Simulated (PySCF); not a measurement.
Sn(OH)3(SiH3) (H₆O₃SiSn), SMILES [OH][Sn]([OH])([OH])[SiH3].

The structure is a stationary point at PBE0-D3(BJ)/def2-SVP. The structure was generated by enumeration; whether it is a known compound was not checked. The def2 effective core potentials stand for the cores of Sn; spin–orbit coupling is left out. The values are those of a single conformer.

Two levels are set side by side: PBE/def2-TZVP (PySCF) and r2SCAN/def2-TZVP (PySCF). Same geometry, gas phase. Differences are taken from unrounded values.

```json
[
 {"quantity": "orbital gap (eV)", "r2SCAN": "5.32", "PBE": "4.68", "PBE minus r2SCAN": "-0.65"},
 {"quantity": "highest occupied level (eV)", "r2SCAN": "-7.01", "PBE": "-6.68", "PBE minus r2SCAN": "0.33"},
 {"quantity": "lowest empty level (eV)", "r2SCAN": "-1.69", "PBE": "-2.00", "PBE minus r2SCAN": "-0.31"},
 {"quantity": "dipole moment (D)", "r2SCAN": "0.84", "PBE": "0.76", "PBE minus r2SCAN": "-0.08"},
 {"quantity": "mean polarisability (bohr³)", "r2SCAN": "79.4", "PBE": "82.6", "PBE minus r2SCAN": "3.2"}
]
```

Rough cost on one machine, each run with all the roots and properties that it gave: r2SCAN against PBE about 4 times.
